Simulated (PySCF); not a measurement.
Gas-phase reaction: CH₃SiH + 2 H → CH₃SiH₃

Energies from PySCF, thermal terms from the rigid-rotor harmonic-oscillator model, ideal gas at 1 bar. † marks an energy on the PBE0/def2-TZVP geometry and frequencies; other levels use their own. CCSD(T) freezes the core. 6-31G* has spherical d functions here. Open shells (unrestricted): H (multiplicity 2); the rest are closed-shell singlets. B3LYP is the form with VWN-RPA correlation. CH₃SiH: computed as isolated molecules; such fragments, hydroxides, amides, oligomers or adducts are transient or little studied in the gas. CCSD(T) isn't extrapolated to the basis-set limit.

| level | ΔH°(298 K), kJ |
|---|---|
| B3LYP/6-31G* | … |
| CCSD(T)/def2-SVP† | … |
| CCSD(T)/def2-TZVPP† | … |
| PBE/def2-SVP | -648 |
| PBE0/def2-SVP† | -658 |
| LDA/def2-TZVP† | -711 |

Question: Complete the blanks.

Answer: 
- B3LYP/6-31G*, ΔH°(298 K), kJ: -666
- CCSD(T)/def2-SVP†, ΔH°(298 K), kJ: -646
- CCSD(T)/def2-TZVPP†, ΔH°(298 K), kJ: -666
